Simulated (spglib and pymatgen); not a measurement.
# Ca$_{2}$TaCrO$_{6}$ in P2₁/c

```cif
data_Ca4Cr2O12Ta2
_chemical_formula_sum 'Ca4 Ta2 Cr2 O12'
_space_group_name_H-M_alt 'P21/c'
_space_group_IT_number 14
_space_group_name_Hall '-P 2ybc'
_cell_length_a 5.47049
_cell_length_b 5.58935
_cell_length_c 9.51830
_cell_angle_alpha 90.000
_cell_angle_beta 124.948
_cell_angle_gamma 90.000
loop_
_atom_site_label
_atom_site_type_symbol
_atom_site_symmetry_multiplicity
_atom_site_Wyckoff_symbol
_atom_site_fract_x
_atom_site_fract_y
_atom_site_fract_z
_atom_site_occupancy
Ca1 Ca 4 e 0.26200 0.04510 0.25150 1
Ta1 Ta 2 c 0.00000 0.00000 0.50000 1
Cr1 Cr 2 b 0.50000 0.50000 0.50000 1
O1 O 4 e 0.16220 0.47470 0.24870 1
O2 O 4 e 0.25125 0.79025 0.04665 1
O3 O 4 e 0.33620 0.29410 0.04370 1
```

Question: Decompose the zone-centre vibrations into irreducible representations and say which are IR or Raman active.

Answer: Point group 2/m, 20 atoms in the primitive cell, 60 modes. Γ = 12Ag + 12Bg + 18Au + 18Bu. Acoustic: Au + 2Bu. IR active: 17Au + 16Bu. Raman active: 12Ag + 12Bg. Silent: none. (Labels as in phonopy's character tables, standard setting.)

Question: State what symmetry allows for the dielectric, piezoelectric and elastic tensors.

Answer: 
```
Quantity                                                                                                     Value
------------------------  ----------------------------------------------------------------------------------------
Point group                                                                                                    2/m
Centre of inversion                                                                                            yes
Chiral (Sohncke) group                                                                                          no
Spontaneous polarisation                                                                                 forbidden
Dielectric tensor                                                       4 independent; non-zero ε11, ε22, ε33, ε13
Piezoelectric tensor                                                                                      all zero
Elastic tensor            13 independent; non-zero C11, C12, C13, C15, C22, C23, C25, C33, C35, C44, C46, C55, C66
```

(Cartesian frame: b along y, a along x; Voigt indices.)

Coordinates from mp-1214103 of the Materials Project (computed, not measured). Analysis: spglib and pymatgen, 0.01 Å.
